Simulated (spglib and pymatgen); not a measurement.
This cell was written in a non-standard basis with a shifted origin.

```yaml
crystal:
  lattice:
    - [-8.14356, 0.00000, 0.00000]
    - [8.14356, 12.02757, 0.00000]
    - [2.80446, 12.02757, -8.20906]
  atoms:
    - { symbol: N, position: [0.52217, 0.53926, 0.60155] }
    - { symbol: N, position: [0.68989, 0.36122, 0.84837] }
    - { symbol: N, position: [0.62111, 0.29244, 0.34837] }
    - { symbol: N, position: [0.59095, 0.60804, 0.10155] }
    - { symbol: Tb, position: [0.82306, 0.56513, 0.58670] }
    - { symbol: Tb, position: [0.56085, 0.06666, 0.01995] }
    - { symbol: Tb, position: [0.34226, 0.28861, 0.36322] }
    - { symbol: Tb, position: [0.47403, 0.65664, 0.92997] }
    - { symbol: Tb, position: [0.51114, 0.08724, 0.37988] }
    - { symbol: Tb, position: [0.65121, 0.83382, 0.42997] }
    - { symbol: Tb, position: [0.86980, 0.61187, 0.08670] }
    - { symbol: Tb, position: [0.28476, 0.39708, 0.57004] }
    - { symbol: Tb, position: [0.70092, 0.81324, 0.07004] }
    - { symbol: Tb, position: [0.38900, 0.33535, 0.86322] }
    - { symbol: Tb, position: [0.92730, 0.50340, 0.87988] }
    - { symbol: Tb, position: [0.73803, 0.24384, 0.51995] }
    - { symbol: Te, position: [0.31904, 0.88558, 0.31070] }
    - { symbol: Te, position: [0.02016, 0.87020, 0.53804] }
    - { symbol: Te, position: [0.55408, 0.40412, 0.03804] }
    - { symbol: Te, position: [0.23348, 0.62469, 0.24172] }
    - { symbol: Te, position: [0.19190, 0.03028, 0.91188] }
    - { symbol: Te, position: [0.89302, 0.01490, 0.13922] }
    - { symbol: Te, position: [0.97858, 0.27579, 0.20820] }
    - { symbol: Te, position: [0.27688, 0.84342, 0.81070] }
    - { symbol: Te, position: [0.85106, 0.24227, 0.74172] }
    - { symbol: Te, position: [0.36100, 0.65821, 0.70820] }
    - { symbol: Te, position: [0.93518, 0.05706, 0.63922] }
    - { symbol: Te, position: [0.65798, 0.49636, 0.41188] }
```

Problem. Find the space group, the conventional cell and the occupied Wyckoff positions.

Solution. Monoclinic, point group 2/m, Pearson symbol mP28; the primitive cell holds 28 atoms. Sites, in one of the equivalent choices of origin:

Space group P2₁/c (No. 14); a = 8.144 Å, b = 12.028 Å, c = 8.675 Å, α = 90.00°, β = 108.86°, γ = 90.00°

```csv
atom,site,symmetry,x,y,z
Tb,4e,1,0.6021,0.4766,0.3617
Tb,4e,1,0.1616,0.5886,0.2050
Tb,4e,1,0.2319,0.2919,0.3451
Te,4e,1,0.2223,0.0211,0.4143
Te,4e,1,0.5058,0.2330,0.1869
Te,4e,1,0.9530,0.1912,0.0168
N,4e,1,0.3271,0.4656,0.3766
```

The structure is the DFT-relaxed one (GGA, GGA+U or r2SCAN) of Materials Project entry mp-1192600. By spglib and pymatgen, symprec 0.01 Å.
